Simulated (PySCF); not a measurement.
Gas-phase reaction: SnH₄ + 3 HCl ⇌ SnHCl₃ + 3 H₂

Method: PySCF energies plus ideal-gas RRHO corrections (1 bar). † marks an energy on the PBE0/def2-TZVP geometry and frequencies. MP2 freezes the core. All species are closed-shell singlets. B3LYP is the form with VWN-RPA correlation. Sn: scalar-relativistic def2 core potential, no spin-orbit coupling. SnHCl₃: computed as isolated molecules; such fragments, hydroxides, amides, oligomers or adducts are transient or little studied in the gas. MP2 isn't extrapolated to the basis-set limit; its ΔH°(298 K) is -202.7 kJ in def2-SVP and -220.8 kJ in def2-TZVPP. The harmonic model lacks anharmonicity and excited electronic states, which grow with temperature; levels with a mode under 35 cm⁻¹ are left out. Soft modes under 120 cm⁻¹ make the harmonic entropy rough for SnHCl₃.

ΔH° and ΔS° at 298 K: B3LYP/def2-TZVP† -208 kJ, -52 J/K; BLYP/def2-TZVP† -213 kJ, -52 J/K; MP2/def2-TZVPP† -221 kJ, -52 J/K.

With the heat capacities included, give log10 K (1 bar) at 500, 600, 800, 1200, 2500 K from B3LYP/def2-TZVP†, BLYP/def2-TZVP†, MP2/def2-TZVPP†.


| T (K) | B3LYP/def2-TZVP† | BLYP/def2-TZVP† | MP2/def2-TZVPP† |
|---|---|---|---|
| 500 | 19.2 | 19.8 | 20.5 |
| 600 | 15.7 | 16.2 | 16.8 |
| 800 | 11.4 | 11.8 | 12.3 |
| 1200 | 7.2 | 7.5 | 7.8 |
| 2500 | 2.9 | 3.0 | 3.2 |
